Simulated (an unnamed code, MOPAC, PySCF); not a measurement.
A series of substituents X on one scaffold: SiH2(OH)-X. Gas-phase values, no solvent. One relaxed conformer stands for each flexible species; it need not be the lowest. Strings in code marks are SMILES.

Quantity: vertical ionisation energy (energy after one electron is removed minus that of the parent at the parent's geometry), in eV.

Level 1: frozen-core CCSD(T)/def2-TZVPP // PBE0-D4/def2-TZVP (unnamed code)
Level 2: PBE-D3(BJ)/def2-TZVP // PBE0-D4/def2-TZVP (PySCF)
Level 3: minus the HOMO energy of PBE0-D4/def2-TZVP (PySCF)
Level 4: minus the HOMO energy of PM7 // PBE0-D4/def2-TZVP (MOPAC)

```
species                                                     level 1  level 2  level 3  level 4
----------------------------------------------------------  -------  -------  -------  -------
`CS[SiH2]O` (C–S–Si–O torsion 152°, S–Si–O–H torsion -50°)     9.25     8.96     7.00     9.11
`C=C[SiH2]O` (C–C–Si–O torsion -6°, C–Si–O–H torsion -73°)    10.45     9.84     7.96    10.74
`O[SiH2][AlH2]`                                                9.47     9.02     7.23    10.36
`B[SiH2]O`                                                    10.46     9.87     7.95    10.40
`O[SiH2]CF` (H–O–Si–C torsion 60°, O–Si–C–F torsion -60°)     11.01    10.13     8.37    11.37
`O[SiH2][SiH3]` (H–O–Si–Si torsion 59°)                       10.14     9.64     7.86    10.49
`C#C[SiH2]O`                                                  10.93    10.11     8.30    11.26
`CN[SiH2]O` (C–N–Si–O torsion 83°, N–Si–O–H torsion -73°)      9.32     9.00     6.98     9.21
`CC[SiH2]O` (C–C–Si–O torsion 178°, C–Si–O–H torsion 71°)     10.51     9.72     8.05    10.75
`CO[SiH2]O` (C–O–Si–O torsion -164°, O–Si–O–H torsion 56°)    10.81     9.89     8.15    10.80
`O[SiH2]Br` (H–O–Si–Br torsion 58°)                           10.92    10.34     8.41    10.52
`OC[SiH2]O`                                                   10.10     9.38     7.53    10.35
```
